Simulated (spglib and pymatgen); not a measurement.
```cif
data_Fe8Mo4O36Sr12
_chemical_formula_sum 'Sr12 Fe8 Mo4 O36'
_space_group_name_H-M_alt 'C2/m'
_space_group_IT_number 12
_space_group_name_Hall '-C 2y'
_cell_length_a 17.83435
_cell_length_b 8.00904
_cell_length_c 5.63018
_cell_angle_alpha 90.000
_cell_angle_beta 108.371
_cell_angle_gamma 90.000
loop_
_space_group_symop_operation_xyz
  'x, y, z'
  '-x, -y, -z'
  '-x, y, -z'
  'x, -y, z'
  'x+1/2, y+1/2, z'
  '-x+1/2, -y+1/2, -z'
  '-x+1/2, y+1/2, -z'
  'x+1/2, -y+1/2, z'
loop_
_atom_site_label
_atom_site_type_symbol
_atom_site_symmetry_multiplicity
_atom_site_Wyckoff_symbol
_atom_site_fract_x
_atom_site_fract_y
_atom_site_fract_z
_atom_site_occupancy
Sr1 Sr 8 j 0.15840 0.24080 0.15640 1
Sr2 Sr 4 h 0.50000 0.26690 0.50000 1
Fe1 Fe 2 b 0.00000 0.50000 0.00000 1
Fe2 Fe 4 i 0.16490 0.00000 0.66430 1
Fe3 Fe 2 a 0.00000 0.00000 0.00000 1
Mo1 Mo 4 i 0.33220 0.00000 0.33390 1
O1 O 8 j 0.33110 0.24290 0.33060 1
O2 O 4 g 0.00000 0.25570 0.00000 1
O3 O 4 i 0.07900 0.00000 0.80900 1
O4 O 4 i 0.40630 0.00000 0.14280 1
O5 O 4 i 0.26120 0.00000 0.53260 1
O6 O 4 i 0.07850 0.50000 0.36010 1
O7 O 4 i 0.09290 0.00000 0.32320 1
O8 O 4 i 0.24510 0.00000 0.02310 1
```

Problem. Decompose the zone-centre vibrations into irreducible representations and say which are IR or Raman active.

Solution. Point group 2/m, 30 atoms in the primitive cell, 90 modes. Γ = 24Ag + 18Bg + 18Au + 30Bu. Acoustic: Au + 2Bu. IR active: 17Au + 28Bu. Raman active: 24Ag + 18Bg. Silent: none. (Labels as in phonopy's character tables, standard setting.)

Problem. State what symmetry allows for the dielectric, piezoelectric and elastic tensors.

Solution. 
```
Item                                                                                                         Value
------------------------  ----------------------------------------------------------------------------------------
Point group                                                                                                    2/m
Centre of inversion                                                                                            yes
Chiral (Sohncke) group                                                                                          no
Spontaneous polarisation                                                                                 forbidden
Dielectric tensor                                                       4 independent; non-zero ε11, ε22, ε33, ε13
Piezoelectric tensor                                                                                      all zero
Elastic tensor            13 independent; non-zero C11, C12, C13, C15, C22, C23, C25, C33, C35, C44, C46, C55, C66
```

(Cartesian frame: b along y, a along x; Voigt indices.)

Structure: Materials Project mp-1218650, relaxed with DFT. Worked out with spglib and pymatgen to 0.01 Å.
